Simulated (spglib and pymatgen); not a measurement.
## Pr5Si4 structure problem

Space group P4₁2₁2 (No. 92); a = b = 7.9596 Å, c = 15.3580 Å, α = β = γ = 90.00°

```csv
atom,site,symmetry,x,y,z
Pr,4a,..2,0.1908,0.1908,0.5000
Pr,8b,1,0.4896,0.1217,0.0517
Pr,8b,1,0.0195,0.1273,0.1247
Si,8b,1,0.3024,0.3312,0.2024
Si,8b,1,0.0780,0.2889,0.3087
```

Primitive lattice vectors (Å):
```
 7.9596   0.0000   0.0000
 0.0000   7.9596   0.0000
 0.0000   0.0000  15.3580
```

Problem. Give the reciprocal lattice vectors (with 2π) and the volume of the Brillouin zone.

Solution. rows in 1/Å:
```
0.7894  0.0000  0.0000
0.0000  0.7894  0.0000
0.0000  0.0000  0.4091
```

Zone volume 0.2549 Å⁻³.

Problem. How many irreducible k-points remain of a Γ-centred 6×6×3 mesh, with time reversal?

Solution. 20 of 108.

Structure: Materials Project mp-542465, relaxed with DFT. (spglib and pymatgen; tolerance 0.01 Å.)
